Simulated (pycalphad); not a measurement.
Source of the numbers: pycalphad with the COST 507 light-alloy database (1999); pressure 1 atm. The data set is of 1999 and partly superseded. Phase fractions are per mole of atoms.

Give the equilibrium state of Cu-15.9Cr (at.%) at 577 °C.

fcc, fraction 0.841, with 0.01 Cr at.%; bcc, fraction 0.159, with >99.99 Cr at.%.

Give the equilibrium state of Cu-15.9Cr (at.%) at 1327 °C.


```
T = 1600.00 K, P = 101325 Pa, N = 1 mol of atoms
G = -90170 J/mol, H = 52451 J/mol, S = 89.14 J/(mol K)  (SER reference)
chemical potentials (J/mol): Cu -92918, Cr -75636
phase             fraction      x(Cu)      x(Cr)
LIQUID              0.8999     0.9346     0.0654
BCC_A2              0.1001   2.02e-07     1.0000
```

BCC_A2 is bcc.
